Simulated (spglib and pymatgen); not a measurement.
Space group Cmcm (No. 63); a = 9.4134 Å, b = 7.5379 Å, c = 5.3849 Å, α = β = γ = 90.00°

```tsv
atom	site	symmetry	x	y	z
Ce	8g	..m	0.1905	0.1792	0.2500
Al	4c	m2m	0.0000	0.1771	0.7500
Al	4b	2/m..	0.0000	0.5000	0.0000
```

Question: List all atoms of the conventional cell.

Answer: 16 atoms, in fractional coordinates:

| atom | x | y | z |
|---|---|---|---|
| Ce | 0.1905 | 0.1792 | 0.2500 |
| Ce | 0.1905 | 0.8208 | 0.7500 |
| Ce | 0.3095 | 0.3208 | 0.7500 |
| Ce | 0.3095 | 0.6792 | 0.2500 |
| Ce | 0.6905 | 0.3208 | 0.7500 |
| Ce | 0.6905 | 0.6792 | 0.2500 |
| Ce | 0.8095 | 0.1792 | 0.2500 |
| Ce | 0.8095 | 0.8208 | 0.7500 |
| Al | 0.0000 | 0.1771 | 0.7500 |
| Al | 0.0000 | 0.8229 | 0.2500 |
| Al | 0.5000 | 0.3229 | 0.2500 |
| Al | 0.5000 | 0.6771 | 0.7500 |
| Al | 0.0000 | 0.5000 | 0.0000 |
| Al | 0.0000 | 0.5000 | 0.5000 |
| Al | 0.5000 | 0.0000 | 0.0000 |
| Al | 0.5000 | 0.0000 | 0.5000 |

Structure: Materials Project mp-20439, relaxed with DFT. (spglib and pymatgen; tolerance 0.01 Å.)
